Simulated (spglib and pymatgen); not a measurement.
**Ti5Se4 in I4/m**

```cif
data_Se8Ti10
_chemical_formula_sum 'Ti10 Se8'
_space_group_name_H-M_alt 'I4/m'
_space_group_IT_number 87
_space_group_name_Hall '-I 4'
_cell_length_a 9.69001
_cell_length_b 9.69001
_cell_length_c 3.50121
_cell_angle_alpha 90.000
_cell_angle_beta 90.000
_cell_angle_gamma 90.000
loop_
_atom_site_label
_atom_site_type_symbol
_atom_site_symmetry_multiplicity
_atom_site_Wyckoff_symbol
_atom_site_fract_x
_atom_site_fract_y
_atom_site_fract_z
_atom_site_occupancy
Ti1 Ti 2 a 0.00000 0.00000 0.00000 1
Ti2 Ti 8 h 0.37215 0.30638 0.00000 1
Se1 Se 8 h 0.27149 0.05821 0.00000 1
```

**Question.** Which tensor components does the point group allow?

**Answer.** Point group: 4/m
Centre of inversion: yes
Chiral (Sohncke) group: no
Spontaneous polarisation: forbidden
Dielectric tensor: 2 independent; non-zero ε11, ε22, ε33
Piezoelectric tensor: all zero
Elastic tensor: 7 independent; non-zero C11, C12, C13, C16, C22, C23, C26, C33, C44, C55, C66

(Cartesian frame: a along x, b in the xy plane; Voigt indices.)

Coordinates from mp-11765 of the Materials Project (computed, not measured). (spglib and pymatgen; tolerance 0.01 Å.)
